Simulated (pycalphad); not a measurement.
Computed with pycalphad from the COST 507 light-alloy database (1999), at 1 atm. These are 1990s assessments: newer ones move some temperatures and phases. Kinetics are ignored, which matters at the lower temperatures.

Molar enthalpy of Cu-11.9Al (at.%) in equilibrium (SER reference):

```
T (K)  H (kJ/mol)  phases
-----  ----------  ------
1500        37.30  LIQUID
1450        35.69  LIQUID
1400        34.08  LIQUID
1375        33.28  LIQUID
1350        32.47  LIQUID
1325        19.99  FCC_A1
1300        19.24  FCC_A1
1250        17.75  FCC_A1
1200        16.27  FCC_A1
1150        14.79  FCC_A1
1100        13.32  FCC_A1
1050        11.86  FCC_A1
1000        10.40  FCC_A1
950          8.95  FCC_A1
900          7.51  FCC_A1
850          6.08  FCC_A1
800          4.67  FCC_A1
750          3.27  FCC_A1
700          1.89  FCC_A1
650          0.52  FCC_A1
600         -0.83  FCC_A1
550         -2.17  FCC_A1
500         -3.49  FCC_A1
```

Cooling from 1350 K to 1325 K, across the freezing range, releases 12.5 kJ/mol, or 211 J/g. The slope is 32 J/(mol K) in the liquid and 30 J/(mol K) just below the solidus, where it includes any heat of precipitation. Liquidus 1341 K, solidus 1336 K. Changes were sought between steps of 25 K, so a narrower field can be missed.

FCC_A1 is fcc.
